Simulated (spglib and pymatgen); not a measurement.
Given:

```
Dy2Al3Si2
1.0
    5.06206    -2.01738     0.00000
    5.06206     2.01738     0.00000
   -1.26427     0.00000     6.46423
Dy Al Si
2 3 2
Direct
  0.38024   0.38024   0.67764
  0.61976   0.61976   0.32236
  0.69450   0.69450   0.86802
  0.30550   0.30550   0.13198
  0.00000   0.00000   0.00000
  0.90776   0.90776   0.35897
  0.09224   0.09224   0.64103
```

### Question
Determine the space group and list the independent atoms.

### Answer
Monoclinic, point group 2/m, Pearson symbol mS14; the primitive cell holds 7 atoms. Sites, in one of the equivalent choices of origin:

Space group C2/m (No. 12); a = 10.124 Å, b = 4.035 Å, c = 6.587 Å, α = γ = 90.00°, β = 101.07°

```csv
atom,site,symmetry,x,y,z
Dy,4i,m,0.1198,0.5000,0.3224
Al,4i,m,0.3055,0.0000,0.1320
Al,2a,2/m,0.0000,0.0000,0.0000
Si,4i,m,0.0922,0.0000,0.6410
```

The structure is the DFT-relaxed one (GGA, GGA+U or r2SCAN) of Materials Project entry mp-3513. By spglib and pymatgen, symprec 0.01 Å.
